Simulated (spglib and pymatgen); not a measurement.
```
Ba(AlCl4)2
1.0
    7.91203     0.00000     0.00000
    0.00000     7.17359     0.00000
   -2.43856     0.00000    12.36760
Ba Al Cl
2 4 16
Cartesian
  3.34638   6.10437   3.09190
  2.12710   1.06922   9.27570
  2.21828   1.96678   0.71472
  3.25519   5.20681  11.65288
  4.47447   1.96678   5.46908
  0.99901   5.20681   6.89853
  3.02406   5.69820   7.44159
  2.44941   1.47539   4.92602
  1.23013   5.69820  11.10982
  4.24334   1.47539   1.25779
 -0.41884   2.01312  10.94904
  5.89231   5.16047   1.41856
  4.67304   2.01312   7.60237
  0.80044   5.16047   4.76524
  0.98447   0.43393   1.56710
  4.48900   6.73966  10.80050
  5.70828   0.43393   4.61670
 -0.23481   6.73966   7.75090
  1.66774   3.88687   1.48770
  3.80573   3.28672  10.87990
  5.02501   3.88687   4.69610
  0.44846   3.28672   7.67150
```

Q: Give the reciprocal lattice vectors (with 2π) and the volume of the Brillouin zone.

A: rows in 1/Å:
```
0.7941  0.0000  0.1566
0.0000  0.8759  0.0000
0.0000  0.0000  0.5080
```

Zone volume 0.3534 Å⁻³.

Q: How many irreducible k-points remain of a Γ-centred 6×6×4 mesh, with time reversal?

A: 56 of 144.

Structure: Materials Project mp-30023, relaxed with DFT. (spglib and pymatgen; tolerance 0.01 Å.)
